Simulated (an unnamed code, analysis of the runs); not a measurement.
# A homologous series of junctions, from (C≡C)1 chain with direct metal-carbon ends, between Ni atomic chains, part 3 of 4

Wanted: G and thermopower along the series, and a fit against length.

unnamed code; DFT PBE, plane waves, PAW; relaxation of a junction, electrodes held but for their tips (the session's first sound run).

So far, conductance at 300 K, interpolated from T(E) (G₀): step 4 (conductance and thermopower from T(E), 14 atoms) 1.09.

**6. Transmission, 16 atoms, molecule oligoyne 2, direct metal-carbon ends, units 2**

This step: DFT PBE, plane waves, PAW; transmission of a junction between electrodes (unnamed code).

The transmission is computed for this geometry in the same way.

input.yaml reads:

```yaml
crystal:
  lattice:
    - [7.0, 0.0, 0.0]
    - [0.0, 7.0, 0.0]
    - [0.0, 0.0, 31.7800785951]
  atoms:
    - { symbol: Ni, position: [0.5, 0.5, 1.0e-10], spin: 1.0 }
    - { symbol: Ni, position: [0.5, 0.5, 0.0685964321], spin: 1.0 }
    - { symbol: Ni, position: [0.5, 0.5, 0.1371928641], spin: 1.0 }
    - { symbol: Ni, position: [0.5, 0.5, 0.2057892961], spin: 1.0 }
    - { symbol: Ni, position: [0.5, 0.5, 0.2770092237], spin: 1.14 }
    - { symbol: Ni, position: [0.5, 0.5, 0.3482568643], spin: 0.99 }
    - { symbol: C, position: [0.5, 0.5, 0.404960503] }
    - { symbol: C, position: [0.5, 0.5, 0.4447484902] }
    - { symbol: C, position: [0.5, 0.5, 0.4866550779] }
    - { symbol: C, position: [0.5, 0.5, 0.5264430652] }
    - { symbol: Ni, position: [0.5, 0.5, 0.5831467039], spin: 0.99 }
    - { symbol: Ni, position: [0.5, 0.5, 0.6543943444], spin: 1.14 }
    - { symbol: Ni, position: [0.5, 0.5, 0.7256142721], spin: 1.0 }
    - { symbol: Ni, position: [0.5, 0.5, 0.7942107041], spin: 1.0 }
    - { symbol: Ni, position: [0.5, 0.5, 0.8628071361], spin: 1.0 }
    - { symbol: Ni, position: [0.5, 0.5, 0.9314035681], spin: 1.0 }
magnetization:
  spin_polarized: true
kpoints:
  mp_grid: { grid: [1, 1, 3] }
scf:
  occupations: { method: fermi_dirac, width: 0.05 }
hamiltonian:
  xc: pbe
output:
  transmission:
    leads: [[15, 0]]
    e_range: [-1.0, 1.0]
    de: 0.05
    kmesh: [1, 1]
    reduced_basis: true
  dos: { projected: true, e_range: [-5, 4] }
  write_potential: true
  write_density: true
  volumetric_format: npy
basis:
  ecutwfc: "340 eV"
```

The run is started by

```bash
$ dft run input.yaml --threads 4 --pin off --max-ram 16384MiB --backend cpu --events-out ev --progress --plain --runs-dir out
```

Numbers of over 12 decimals in the logs are rounded to 6 here.

What it wrote:

```text
[...]
Crystal: 16 atoms, lattice volume = 1557.224 Å³
Basis set: ecut = 340 eV, 22203 PW (Γ)
Bands: 147, of which v1, the nominal top of the filled ones, is band 116 counted from 1 (115 counted from 0)
Symmetry: 16 space group operations
[...]
k-points: 2 of 3
[...]
Starting moments: Σ|m| = 12.26 μB on 12 of 16 sites
[...]
k-point 1 ↓: bands = [... 112 lower, -2.8227, -2.7980, -2.7649, -2.7649, -2.7459, -2.7204, -2.5551, -2.5318, ... 27 higher]
--- Transmission ---
  basis      : 349 plane waves across, 36 finite elements along
  points     : 1, standing for a mesh of 1 x 1
[...]
channels       : 1.000000e0 up, 5.000000e0 down
[...]
junction   : crystal 0 to crystal 0, -0.40 to 29.20 Å
    transmission   : 8.111131e-4 up, 1.476525e0 down
[...]
[key lines of the parts left out:]
SCF converged after 26 iterations
Magnetization: 14.0771 μB (123.0385 up, 108.9615 down)
Free energy (F): -71041.872726 eV
Fermi energy:    -2.946049 eV
```

It took 2.1 min on 4 threads of Arm Neoverse V1, shared host; peak memory 3.1 GiB.

Transmission against energy, zero at the Fermi level:

| energy (eV) | spin up | spin down |
| --- | --- | --- |
| -1.000 | 0.755 | 1.98 |
| -0.900 | 0.482 | 1.98 |
| -0.800 | 0.192 | 1.97 |
| -0.700 | 0.0399 | 1.95 |
| -0.600 | 0.00232 | 1.96 |
| -0.500 | 0.00163 | 2.00 |
| -0.450 | 0.00144 | 2.00 |
| -0.350 | 0.00118 | 1.87 |
| -0.250 | 0.00102 | 1.63 |
| -0.150 | 9.2e-4 | 1.46 |
| -0.050 | 8.4e-4 | 1.44 |
| 0.000 | 8.1e-4 | 1.48 |
| 0.050 | 7.9e-4 | 1.54 |
| 0.150 | 7.4e-4 | 1.71 |
| 0.250 | 7.1e-4 | 1.87 |
| 0.350 | 6.8e-4 | 1.98 |
| 0.450 | 6.5e-4 | 1.91 |
| 0.500 | 6.4e-4 | 1.56 |
| 0.600 | 6.2e-4 | 0.248 |
| 0.700 | 6.0e-4 | 9.3e-4 |
| 0.800 | 5.7e-4 | 7.5e-4 |
| 0.900 | 5.5e-4 | 6.4e-4 |
| 1.000 | 5.4e-4 | 5.7e-4 |

The transmission at the computed energy nearest the Fermi level is 8.1e-4 and 1.48 for spin up and down, with 1 spin-up and 5 spin-down channels open in the lead. The lead's Hamiltonian steps by 31.4 meV, which the program calls too much for a lead.

**7. Conductance and thermopower from T(E), 16 atoms**

This step: Landauer integrals over the computed T(E), interpolated linearly between its energies (analysis of the runs above).

The thermopower is -4.83 μV/K. The Lorenz ratio is 1.02, where the Wiedemann-Franz law gives 1. These values rest on a semilocal level alignment and on the mesh across the current. Moving the level by up to 0.1 eV either way gives -7.1 to 1.2 μV/K.

**8. Relaxing the junction, 18 atoms, molecule oligoyne 3, direct metal-carbon ends, units 3**

This step: DFT PBE, plane waves, PAW; relaxation of a junction, electrodes held but for their tips (unnamed code).

System of this step: (C≡C)3 chain with direct metal-carbon ends, between Ni atomic chains. The cell holds 18 atoms: 12 Ni and 6 C. Cell: a = 7.000 Å, b = 7.000 Å, c = 34.520 Å, α = 90.0°, β = 90.0°, γ = 90.0°. Electrodes: Ni atomic chain; the apex atoms were set 10.540 Å apart; the free molecule is C#CC#CC#C. Regions: lower lead, 6 atoms (6 Ni); bridge, 6 atoms (6 C); upper lead, 6 atoms (6 Ni). Vacuum lies along a and b. The structure is stacked along c, and the current runs across the ab planes.

The bridge and the electrodes' tips relax, while 8 atoms stay at the lead's spacing, so that the ends still repeat as a lead. The cutoff is set under the files' recommended one to save time.

input.yaml reads:

```yaml
crystal:
  lattice:
    - [7.0, 0.0, 0.0]
    - [0.0, 7.0, 0.0]
    - [0.0, 0.0, 34.5202149288]
  atoms:
    - { symbol: Ni, position: [0.499998856, 0.499999511, 0.0], spin: 1.0 }
    - { symbol: Ni, position: [0.499998856, 0.499999511, 0.063151403], spin: 1.0 }
    - { symbol: Ni, position: [0.499998856, 0.499999511, 0.126302806], spin: 1.0 }
    - { symbol: Ni, position: [0.499998856, 0.499999511, 0.189454209], spin: 1.0 }
    - { symbol: Ni, position: [0.499998856, 0.499999511, 0.252605611], spin: 1.0 }
    - { symbol: Ni, position: [0.499998856, 0.499999511, 0.315757014], spin: 1.0 }
    - { symbol: C, position: [0.50000045, 0.499999901, 0.371666284] }
    - { symbol: C, position: [0.500000955, 0.500000154, 0.406429539] }
    - { symbol: C, position: [0.500001144, 0.500000334, 0.45104237] }
    - { symbol: C, position: [0.500001031, 0.500000398, 0.485806226] }
    - { symbol: C, position: [0.500000418, 0.500000489, 0.530419057] }
    - { symbol: C, position: [0.499999784, 0.500000349, 0.565182313] }
    - { symbol: Ni, position: [0.499998856, 0.499999511, 0.621091583], spin: 1.0 }
    - { symbol: Ni, position: [0.499998856, 0.499999511, 0.684242986], spin: 1.0 }
    - { symbol: Ni, position: [0.499998856, 0.499999511, 0.747394389], spin: 1.0 }
    - { symbol: Ni, position: [0.499998856, 0.499999511, 0.810545791], spin: 1.0 }
    - { symbol: Ni, position: [0.499998856, 0.499999511, 0.873697194], spin: 1.0 }
    - { symbol: Ni, position: [0.499998856, 0.499999511, 0.936848597], spin: 1.0 }
magnetization:
  spin_polarized: true
kpoints:
  mp_grid: { grid: [1, 1, 1] }
scf:
  occupations: { method: fermi_dirac, width: 0.1 }
hamiltonian:
  xc: pbe
relax:
  constraints: [{ sites: [0, 1, 2, 3, 14, 15, 16, 17] }]
  f_tol: 0.07
  max_steps: 30
basis:
  ecutwfc: "340 eV"
```

What it wrote:

```text
[...]
Crystal: 18 atoms, lattice volume = 1691.491 Å³
Basis set: ecut = 340 eV, 24123 PW (Γ), exchange–correlation on 90×90×432 points (8 copies of the dense FFT grid, shifted against one another)
Bands: 152, of which v1, the nominal top of the filled ones, is band 120 counted from 1 (119 counted from 0)
Symmetry: 16 space group operations
[...]
- { symbol: C, position: [0.500000, 0.500000, 0.486690] }
    - { symbol: C, position: [0.500000, 0.500000, 0.525080] }
    - { symbol: C, position: [0.500000, 0.500000, 0.561811] }
    - { symbol: Ni, position: [0.5, 0.5, 0.614175] }
    - { symbol: Ni, position: [0.5, 0.5, 0.681004] }
    - { symbol: Ni, position: [0.5, 0.5, 0.747394] }
    - { symbol: Ni, position: [0.5, 0.5, 0.810546] }
    - { symbol: Ni, position: [0.5, 0.5, 0.873697] }
    - { symbol: Ni, position: [0.5, 0.5, 0.936849] }
[key lines of the parts left out:]
SCF converged after 20 iterations
Magnetization: 14.2725 μB (127.1363 up, 112.8637 down)
Free energy (F): -71542.109423 eV
Fermi energy:    -3.028760 eV
```

The job ended after 2.6 min (4 threads; peak memory 1.6 GiB; 10 min of CPU time).

Relaxation path:

| step | energy less that of the first step (eV) | largest force component (eV/Å) |
| --- | --- | --- |
| 1 | 0.0000 | 9.0824 |
| 2 | -1.3291 | 4.1991 |
| 3 | -1.5842 | 2.6325 |
| 4 | -1.7984 | 0.4082 |
| 5 | -1.8104 | 0.1776 |
| 6 | -1.8130 | 0.0195 |

Forces are held to the 16 operations that the run works with; a distortion that breaks them can't arise in this run.

The atoms that moved most (Å):

| atom | dx | dy | dz | length |
| --- | --- | --- | --- | --- |
| Ni13 | 0.000 | 0.000 | -0.239 | 0.239 |
| Ni6 | 0.000 | 0.000 | 0.239 | 0.239 |
| C8 | 0.000 | 0.000 | 0.184 | 0.184 |
| C11 | 0.000 | 0.000 | -0.184 | 0.184 |
| C12 | 0.000 | 0.000 | -0.116 | 0.116 |
| C7 | 0.000 | 0.000 | 0.116 | 0.116 |
| Ni14 | 0.000 | 0.000 | -0.112 | 0.112 |
| Ni5 | 0.000 | 0.000 | 0.112 | 0.112 |

The largest force component on a free atom ends at 0.019 eV/Å, under the limit of 0.07. The apex atoms end 10.06 Å apart, and their nearest bridge atoms lie at 1.81 Å (Ni–C) and 1.81 Å (Ni–C).

**9. The open system, 18 atoms, molecule oligoyne 3, direct metal-carbon ends, units 3**

This step: DFT PBE, plane waves, PAW; transmission of a junction between electrodes (unnamed code).

The transmission is computed for this geometry in the same way.

input.yaml reads:

```yaml
crystal:
  lattice:
    - [7.0, 0.0, 0.0]
    - [0.0, 7.0, 0.0]
    - [0.0, 0.0, 34.5202149288]
  atoms:
    - { symbol: Ni, position: [0.5, 0.5, -1.0e-10], spin: 1.0 }
    - { symbol: Ni, position: [0.5, 0.5, 0.0631514029], spin: 1.0 }
    - { symbol: Ni, position: [0.5, 0.5, 0.1263028059], spin: 1.0 }
    - { symbol: Ni, position: [0.5, 0.5, 0.1894542084], spin: 1.0 }
    - { symbol: Ni, position: [0.5, 0.5, 0.2558446055], spin: 1.14 }
    - { symbol: Ni, position: [0.5, 0.5, 0.3226732338], spin: 0.96 }
    - { symbol: C, position: [0.5, 0.5, 0.3750379138] }
    - { symbol: C, position: [0.5, 0.5, 0.4117687418] }
    - { symbol: C, position: [0.5, 0.5, 0.450158274] }
    - { symbol: C, position: [0.5, 0.5, 0.4866903229] }
    - { symbol: C, position: [0.5, 0.5, 0.5250798551] }
    - { symbol: C, position: [0.5, 0.5, 0.561810683] }
    - { symbol: Ni, position: [0.5, 0.5, 0.6141753631], spin: 0.96 }
    - { symbol: Ni, position: [0.5, 0.5, 0.6810039914], spin: 1.14 }
    - { symbol: Ni, position: [0.5, 0.5, 0.7473943884], spin: 1.0 }
    - { symbol: Ni, position: [0.5, 0.5, 0.8105457909], spin: 1.0 }
    - { symbol: Ni, position: [0.5, 0.5, 0.8736971939], spin: 1.0 }
    - { symbol: Ni, position: [0.5, 0.5, 0.9368485969], spin: 1.0 }
magnetization:
  spin_polarized: true
kpoints:
  mp_grid: { grid: [1, 1, 3] }
scf:
  occupations: { method: fermi_dirac, width: 0.05 }
hamiltonian:
  xc: pbe
output:
  transmission:
    leads: [[17, 0]]
    e_range: [-1.0, 1.0]
    de: 0.05
    kmesh: [1, 1]
    reduced_basis: true
  dos: { projected: true, e_range: [-5, 4] }
  write_potential: true
  write_density: true
  volumetric_format: npy
basis:
  ecutwfc: "340 eV"
```

What it wrote:

```text
[...]
Crystal: 18 atoms, lattice volume = 1691.491 Å³
Basis set: ecut = 340 eV, 24123 PW (Γ)
Bands: 152, of which v1, the nominal top of the filled ones, is band 120 counted from 1 (119 counted from 0)
Symmetry: 16 space group operations
[...]
k-points: 2 of 3
[...]
Starting moments: Σ|m| = 12.2 μB on 12 of 18 sites
[...]
k-point 1 ↓: bands = [... 116 lower, -2.8980, -2.8730, -2.8371, -2.8023, -2.7759, -2.7759, -2.6474, -2.6474, ... 28 higher]
--- Transmission ---
  basis      : 349 plane waves across, 39 finite elements along
  points     : 1, standing for a mesh of 1 x 1
[...]
channels       : 1.000000e0 up, 5.000000e0 down
[...]
junction   : crystal 0 to crystal 0, -0.40 to 31.94 Å
    transmission   : 9.825783e-6 up, 1.288372e0 down
[...]
[key lines of the parts left out:]
SCF converged after 25 iterations
Magnetization: 14.1011 μB (127.0505 up, 112.9495 down)
Free energy (F): -71541.661853 eV
Fermi energy:    -3.020138 eV
```

The job ended after 2.2 min (4 threads; peak memory 3.4 GiB).

The transmission at the computed energy nearest the Fermi level is 9.8e-6 and 1.29 for spin up and down, with 1 spin-up and 5 spin-down channels open in the lead. The lead's Hamiltonian steps by 31.4 meV, which the program calls too much for a lead.

**10. Landauer integrals, 18 atoms**

This step: Landauer integrals over the computed T(E), interpolated linearly between its energies (analysis of the runs above).

T(E) held rigid; rough near sharp steps of T(E). Table of conductance at 300 K by shift of the leads' level:

shift of the leads' level (eV), conductance at 300 K (G₀) and a bar:
```
   -0.650      0.974 ##############################
   -0.600      0.969 #############################
   -0.550      0.974 ##############################
   -0.500      0.984 ##############################
   -0.450      0.989 ##############################
   -0.400      0.975 ##############################
   -0.350      0.933 ############################
   -0.300      0.866 ##########################
   -0.250      0.788 ########################
   -0.200      0.717 ######################
   -0.150      0.665 ####################
   -0.100      0.637 ###################
   -0.050      0.634 ###################
    0.000      0.656 ####################
    0.050      0.698 #####################
    0.100      0.759 #######################
    0.150      0.829 #########################
    0.200      0.899 ###########################
    0.250      0.951 #############################
    0.300      0.956 #############################
    0.350      0.882 ###########################
    0.400      0.716 ######################
    0.450      0.492 ###############
    0.500      0.281 ########
    0.550      0.131 ####
    0.600      0.048 #
    0.650      0.012
```

The thermopower is -7.16 μV/K. The Lorenz ratio is 1.04, where the Wiedemann-Franz law gives 1. These values rest on a semilocal level alignment and on the mesh across the current. Moving the level by up to 0.1 eV either way gives -13 to 3.5 μV/K.

**11. Relaxation of the scattering region, 20 atoms, molecule oligoyne 4, direct metal-carbon ends, units 4**

This step: DFT PBE, plane waves, PAW; relaxation of a junction, electrodes held but for their tips (unnamed code).

System of this step: (C≡C)4 chain with direct metal-carbon ends, between Ni atomic chains. The cell holds 20 atoms: 12 Ni and 8 C. Cell: a = 7.000 Å, b = 7.000 Å, c = 37.260 Å, α = 90.0°, β = 90.0°, γ = 90.0°. Electrodes: Ni atomic chain; the apex atoms were set 13.280 Å apart; the free molecule is C#CC#CC#CC#C. Regions: lower lead, 6 atoms (6 Ni); bridge, 8 atoms (8 C); upper lead, 6 atoms (6 Ni). Vacuum lies along a and b. The structure is stacked along c, and the current runs across the ab planes.

The bridge and the electrodes' tips relax, while 8 atoms stay at the lead's spacing, so that the ends still repeat as a lead. The cutoff is set under the files' recommended one to save time.

input.yaml reads:

```yaml
crystal:
  lattice:
    - [7.0, 0.0, 0.0]
    - [0.0, 7.0, 0.0]
    - [0.0, 0.0, 37.2600116663]
  atoms:
    - { symbol: Ni, position: [0.499996847, 0.500000011, 0.0], spin: 1.0 }
    - { symbol: Ni, position: [0.499996847, 0.500000011, 0.058507765], spin: 1.0 }
    - { symbol: Ni, position: [0.499996847, 0.500000011, 0.11701553], spin: 1.0 }
    - { symbol: Ni, position: [0.499996847, 0.500000011, 0.175523294], spin: 1.0 }
    - { symbol: Ni, position: [0.499996847, 0.500000011, 0.234031059], spin: 1.0 }
    - { symbol: Ni, position: [0.499996847, 0.500000011, 0.292538824], spin: 1.0 }
    - { symbol: C, position: [0.499999704, 0.500000023, 0.344336983] }
    - { symbol: C, position: [0.500001249, 0.500000031, 0.376543845] }
    - { symbol: C, position: [0.500002681, 0.500000015, 0.417875166] }
    - { symbol: C, position: [0.500003153, 0.499999998, 0.450082299] }
    - { symbol: C, position: [0.500002876, 0.5, 0.491409934] }
    - { symbol: C, position: [0.500002097, 0.49999998, 0.523617069] }
    - { symbol: C, position: [0.500000582, 0.499999969, 0.564948392] }
    - { symbol: C, position: [0.499999203, 0.499999992, 0.597155252] }
    - { symbol: Ni, position: [0.499996847, 0.500000011, 0.648953411], spin: 1.0 }
    - { symbol: Ni, position: [0.499996847, 0.500000011, 0.707461176], spin: 1.0 }
    - { symbol: Ni, position: [0.499996847, 0.500000011, 0.765968941], spin: 1.0 }
    - { symbol: Ni, position: [0.499996847, 0.500000011, 0.824476706], spin: 1.0 }
    - { symbol: Ni, position: [0.499996847, 0.500000011, 0.88298447], spin: 1.0 }
    - { symbol: Ni, position: [0.499996847, 0.500000011, 0.941492235], spin: 1.0 }
magnetization:
  spin_polarized: true
kpoints:
  mp_grid: { grid: [1, 1, 1] }
scf:
  occupations: { method: fermi_dirac, width: 0.1 }
hamiltonian:
  xc: pbe
relax:
  constraints: [{ sites: [0, 1, 2, 3, 16, 17, 18, 19] }]
  f_tol: 0.07
  max_steps: 30
basis:
  ecutwfc: "340 eV"
```

What it wrote:

```text
[...]
Crystal: 20 atoms, lattice volume = 1825.741 Å³
Basis set: ecut = 340 eV, 26077 PW (Γ), exchange–correlation on 90×90×450 points (8 copies of the dense FFT grid, shifted against one another)
Bands: 156, of which v1, the nominal top of the filled ones, is band 124 counted from 1 (123 counted from 0)
Symmetry: 16 space group operations
[...]
- { symbol: C, position: [0.500000, 0.500000, 0.557952] }
    - { symbol: C, position: [0.500000, 0.500000, 0.592040] }
    - { symbol: Ni, position: [0.500000, 0.500000, 0.640636] }
    - { symbol: Ni, position: [0.500000, 0.500000, 0.703313] }
    - { symbol: Ni, position: [0.500000, 0.500000, 0.76596894105] }
    - { symbol: Ni, position: [0.500000, 0.500000, 0.82447670555] }
    - { symbol: Ni, position: [0.500000, 0.500000, 0.882984] }
    - { symbol: Ni, position: [0.500000, 0.500000, 0.94149223505] }
[key lines of the parts left out:]
SCF converged after 12 iterations
Magnetization: 14.1918 μB (131.0959 up, 116.9041 down)
Free energy (F): -72041.904703 eV
Fermi energy:    -3.090461 eV
```

The job ended after 2.5 min (4 threads; peak memory 1.8 GiB; 9.5 min of CPU time).

The steps of the relaxation:

| step | energy less that of the first step (eV) | largest force component (eV/Å) |
| --- | --- | --- |
| 1 | 0.0000 | 8.9408 |
| 2 | -1.8083 | 4.2847 |
| 3 | -2.3324 | 2.6757 |
| 4 | -2.5087 | 0.6035 |
| 5 | -2.5355 | 0.2993 |
| 6 | -2.5431 | 0.0721 |
| 7 | -2.5433 | 0.0190 |

The run keeps the 16 symmetry operations that it works with, so distortions that break them were not tested.

The atoms that moved most (Å):

| atom | dx | dy | dz | length |
| --- | --- | --- | --- | --- |
| Ni6 | 0.000 | 0.000 | 0.310 | 0.310 |
| Ni15 | 0.000 | 0.000 | -0.310 | 0.310 |
| C13 | 0.000 | 0.000 | -0.261 | 0.261 |
| C8 | 0.000 | 0.000 | 0.261 | 0.261 |
| C7 | 0.000 | 0.000 | 0.191 | 0.191 |
| C14 | 0.000 | 0.000 | -0.191 | 0.191 |
| Ni5 | 0.000 | 0.000 | 0.155 | 0.155 |
| Ni16 | 0.000 | 0.000 | -0.155 | 0.155 |

The largest force component on a free atom ends at 0.019 eV/Å, under the limit of 0.07. The apex atoms end 12.66 Å apart, and their nearest bridge atoms lie at 1.81 Å (Ni–C) and 1.81 Å (Ni–C).

(Continued in part 4 of 4.)

[Logs are printed without paths, hosts, clocks, repeated set-up lines and the standing remarks that a program may print on its own settings, such as how far it seeks lower states.]

[Hosts, paths, dates, database ids (printed as entryN), source tags and the programs' standing remarks are cut or masked in the printed files.]
